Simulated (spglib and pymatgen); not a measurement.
KMn(PO3)3 in P-6c2

Space group P-6c2 (No. 188); a = 6.760 Å, b = 6.760 Å, c = 10.184 Å, α = 90.00°, β = 90.00°, γ = 120.00°

| atom | site | symmetry | x | y | z |
|---|---|---|---|---|---|
| K | 2a | 3.2 | 0.0000 | 0.0000 | 0.0000 |
| Mn | 2e | 3.2 | 0.6667 | 0.3333 | 0.0000 |
| P | 6k | m.. | 0.0547 | 0.6152 | 0.2500 |
| O | 12l | 1 | 0.6650 | 0.0658 | 0.1235 |
| O | 6k | m.. | 0.1414 | 0.4317 | 0.2500 |

Question: Decompose the zone-centre vibrations into irreducible representations and say which are IR or Raman active.

Answer: Point group -6m2, 28 atoms in the primitive cell, 84 modes. Γ = 7A1' + 9A2' + 16E' + 5A1'' + 7A2'' + 12E''. Acoustic: E' + A2''. IR active: 15E' + 6A2''. Raman active: 7A1' + 15E' + 12E''. Silent: 9A2' + 5A1''. (Labels as in phonopy's character tables, standard setting.)

Coordinates from mp-1211527 of the Materials Project (computed, not measured). Worked out with spglib and pymatgen to 0.01 Å.
